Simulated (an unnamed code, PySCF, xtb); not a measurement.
Process, species as SMILES: CC(C)(C)N[SiH3] + 3 C (CH4) + N (NH3) -> 3 CC (C2H6) [ethane] + CN (CH5N) [methanamine] + N[SiH3]
Structures are relaxed separately at B3LYP-D3(BJ)/def2-TZVP in the unnamed code, one conformer each, not searched for the lowest. Frequencies are from the unnamed code or PySCF.

Quantity: bond separation energy (0 K, with B3LYP-D3(BJ) harmonic zero-point energies), in kcal/mol. Correlated levels leave the core frozen unless marked. No spin-orbit coupling. No relativistic terms. CBS marks a two-point X^-3 extrapolation of the correlation energy; Hartree-Fock from the larger set. The bracket is a focal-point correction in the basis named.

```json
[
 {"level": "GFN2-xTB", "program": "xtb", "bond separation energy (kcal/mol)": "(withheld)"},
 {"level": "revPBE-D3(BJ)/def2-TZVPD", "program": "unnamed code + dftd3", "bond separation energy (kcal/mol)": "16.7"},
 {"level": "B3LYP-D3(BJ)/def2-TZVPD", "program": "unnamed code + dftd3", "bond separation energy (kcal/mol)": "(withheld)"},
 {"level": "PBE0/6-31G*", "program": "unnamed code", "bond separation energy (kcal/mol)": "12.3"},
 {"level": "PBE0/def2-SVP", "program": "unnamed code", "bond separation energy (kcal/mol)": "12.3"},
 {"level": "PBE0/def2-TZVP", "program": "unnamed code", "bond separation energy (kcal/mol)": "(withheld)"},
 {"level": "PBE0/def2-TZVPD", "program": "unnamed code", "bond separation energy (kcal/mol)": "12.6"},
 {"level": "r2SCAN0/def2-TZVPD", "program": "unnamed code", "bond separation energy (kcal/mol)": "15.8"},
 {"level": "HSE06-D3(BJ)/def2-TZVPD", "program": "unnamed code + dftd3", "bond separation energy (kcal/mol)": "15.6"},
 {"level": "LC-wPBE-D4/def2-TZVPD", "program": "unnamed code + dftd4", "bond separation energy (kcal/mol)": "17.9"},
 {"level": "B2GP-PLYP-D4/def2-TZVPD", "program": "unnamed code + dftd4", "bond separation energy (kcal/mol)": "17.6"},
 {"level": "B2GP-PLYP/def2-TZVPD", "program": "unnamed code", "bond separation energy (kcal/mol)": "15.7"},
 {"level": "B2PLYP-D3(BJ)/def2-TZVPD", "program": "unnamed code + dftd3", "bond separation energy (kcal/mol)": "17.5"},
 {"level": "B2PLYP/def2-TZVPD", "program": "unnamed code", "bond separation energy (kcal/mol)": "14.5"},
 {"level": "SCS-MP2/6-31G", "program": "unnamed code", "bond separation energy (kcal/mol)": "16.8"},
 {"level": "CCSD/6-31G*", "program": "unnamed code", "bond separation energy (kcal/mol)": "16.7"},
 {"level": "RI-MP2/CBS(cc-pV(T+d)Z,cc-pV(Q+d)Z)+[CCSD(T)-MP2]/cc-pV(T+d)Z", "program": "unnamed code", "bond separation energy (kcal/mol)": "(withheld)"}
]
```

Question: What belongs in the gaps?

Answer: 
- GFN2-xTB, bond separation energy (kcal/mol): 18.3
- B3LYP-D3(BJ)/def2-TZVPD, bond separation energy (kcal/mol): 16.3
- PBE0/def2-TZVP, bond separation energy (kcal/mol): 12.4
- RI-MP2/CBS(cc-pV(T+d)Z,cc-pV(Q+d)Z)+[CCSD(T)-MP2]/cc-pV(T+d)Z, bond separation energy (kcal/mol): 18.5
